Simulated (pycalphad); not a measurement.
## Effect of Ta content in Al-Ta

CALPHAD calculation (pycalphad, COST 507 light-alloy database (1999)), 1 atm. These are 1990s assessments: newer ones move some temperatures and phases. Amounts are mole fractions of atoms.

One of these alloys has its liquidus at 1770 K, its solidus at 934 K, and holds fcc 0.68, AL3M_D022 0.32 at 650 K. Which?
A) Al-8.1Ta (at.%)
B) Al-2.7Ta (at.%)
C) Al-1.35Ta (at.%)
D) Al-5.4Ta (at.%)

A, Al-8.1Ta (at.%). The others: Al-1.35Ta (at.%), liquidus 1491, solidus 934; Al-2.7Ta (at.%), liquidus 1600, solidus 934; Al-5.4Ta (at.%), liquidus 1709, solidus 934

Database names, with the compositions (at.%) that they take in these runs: AL3M_D022: Al 75 Ta 25.
